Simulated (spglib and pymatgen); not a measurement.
## NaHSeO₄ structure problem

This cell was written in a non-standard basis with a shifted origin.

```
NaHSeO4
1.0
    4.35678    -6.90658     1.04357
    7.00818    -0.26119    -5.27959
   -1.62201    -1.56214     6.29718
H Na O Se
2 2 8 2
Cartesian
  9.47895  -6.77414  -2.85528
  7.38114  -3.41676  -3.13797
  1.19228  -4.44470   4.42895
  5.07307  -3.96438   0.59821
  8.26410  -6.37703   0.95488
  5.02724  -2.39394  -1.23080
  2.01812  -1.47291  -0.05648
  0.52374  -2.58582   2.99446
  5.76926  -1.27369  -3.63176
  4.31278  -7.07665   5.06055
  9.04080  -5.84202  -2.93063
  5.71228  -5.91404   1.96033
  6.24106  -1.66265  -2.07297
  6.94140  -7.01228   1.70505
```

What is the symmetry of this crystal? Give space group, standard cell and sites.

Triclinic, point group 1, Pearson symbol aP14; the primitive cell holds 14 atoms. Sites, in one of the equivalent choices of origin:

Space group P1 (No. 1); a = 5.1865 Å, b = 5.7767 Å, c = 6.6877 Å, α = 89.23°, β = 73.63°, γ = 82.81°

```tsv
atom	site	symmetry	x	y	z
Na	1a	1	0.0302	0.7474	0.8410
Na	1a	1	0.9677	0.2484	0.1520
H	1a	1	0.4692	0.9618	0.4862
H	1a	1	0.9687	0.4869	0.5202
Se	1a	1	0.3733	0.7031	0.2526
Se	1a	1	0.6371	0.2736	0.7251
O	1a	1	0.7006	0.6293	0.1492
O	1a	1	0.3216	0.3814	0.8377
O	1a	1	0.2310	0.8773	0.1059
O	1a	1	0.7863	0.1241	0.8824
O	1a	1	0.2170	0.4689	0.3317
O	1a	1	0.8037	0.5226	0.6505
O	1a	1	0.3226	0.8542	0.4923
O	1a	1	0.6820	0.1271	0.5011
```

The structure is the DFT-relaxed one (GGA, GGA+U or r2SCAN) of Materials Project entry mp-1220802. By spglib and pymatgen, symprec 0.01 Å.
